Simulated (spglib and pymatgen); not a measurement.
Space group P6₃ (No. 173); a = b = 7.297 Å, c = 12.031 Å, α = β = 90.00°, γ = 120.00°

```
atom  site  symmetry       x       y       z
----  ----  --------  ------  ------  ------
Rb      2b       3..  0.6667  0.3333  0.4484
Rb      2b       3..  0.6667  0.3333  0.0647
Mo      6c         1  0.1344  0.3394  0.2308
Se      2a       3..  0.0000  0.0000  0.4988
O       6c         1  0.2007  0.4047  0.3670
O       6c         1  0.1276  0.2461  0.0595
O       6c         1  0.0867  0.5471  0.1840
O       6c         1  0.2518  0.1296  0.2435
```

Task: Can this crystal be polar, piezoelectric or chiral, and how many independent tensor components has it?

Result: 
| Property | Result |
|---|---|
| Point group | 6 |
| Centre of inversion | no |
| Chiral (Sohncke) group | yes |
| Spontaneous polarisation | allowed, components z |
| Dielectric tensor | 2 independent; non-zero ε11, ε22, ε33 |
| Piezoelectric tensor | 4 independent; non-zero d14, d15, d24, d25, d31, d32, d33 |
| Elastic tensor | 5 independent; non-zero C11, C12, C13, C22, C23, C33, C44, C55, C66 |

(Cartesian frame: a along x, b in the xy plane; Voigt indices.)

Structure: Materials Project mp-1198721, relaxed with DFT. By spglib and pymatgen, symprec 0.01 Å.
